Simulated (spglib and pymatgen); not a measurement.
This cell was written in a non-standard basis with a shifted origin.

```cif
data_Cr4S8Zn2
_chemical_formula_sum 'Cr4 S8 Zn2'
_space_group_name_H-M_alt 'P 1'
_space_group_IT_number 1
_cell_length_a 7.07310
_cell_length_b 7.07310
_cell_length_c 17.32550
_cell_angle_alpha 35.264
_cell_angle_beta 144.736
_cell_angle_gamma 120.000
loop_
_space_group_symop_operation_xyz
  'x, y, z'
loop_
_atom_site_label
_atom_site_type_symbol
_atom_site_fract_x
_atom_site_fract_y
_atom_site_fract_z
_atom_site_occupancy
Cr1 Cr 0.10414 0.38121 0.06376 1
Cr2 Cr 0.60414 0.88121 0.56376 1
Cr3 Cr 0.60414 0.38121 0.56376 1
Cr4 Cr 0.10414 0.88121 0.56376 1
S1 S 0.60414 0.88121 0.80413 1
S2 S 0.14266 0.88121 0.32339 1
S3 S 0.60414 0.88121 0.32339 1
S4 S 0.14266 0.34269 0.34265 1
S5 S 0.60414 0.34269 0.32339 1
S6 S 0.60414 0.41973 0.80413 1
S7 S 0.06562 0.88121 0.80413 1
S8 S 0.06562 0.41973 0.78487 1
Zn1 Zn 0.60414 0.88121 0.93876 1
Zn2 Zn 0.60414 0.88121 0.18876 1
```

**Question.** Find the space group, the conventional cell and the occupied Wyckoff positions.

**Answer.** Cubic, point group m-3m, Pearson symbol cF56, spinel structure; the primitive cell holds 14 atoms. Sites, in one of the equivalent choices of origin:

Space group Fd-3m, origin choice 1 (No. 227); a = 10.0029 Å, b = 10.0029 Å, c = 10.0029 Å, α = 90.00°, β = 90.00°, γ = 90.00°

```csv
atom,site,symmetry,x,y,z
Zn,8b,-43m,0.5000,0.5000,0.5000
Cr,16c,.-3m,0.1250,0.1250,0.1250
S,32e,.3m,0.3654,0.3654,0.3654
```

The structure is the DFT-relaxed one (GGA, GGA+U or r2SCAN) of Materials Project entry mp-4194. By spglib and pymatgen, symprec 0.01 Å.
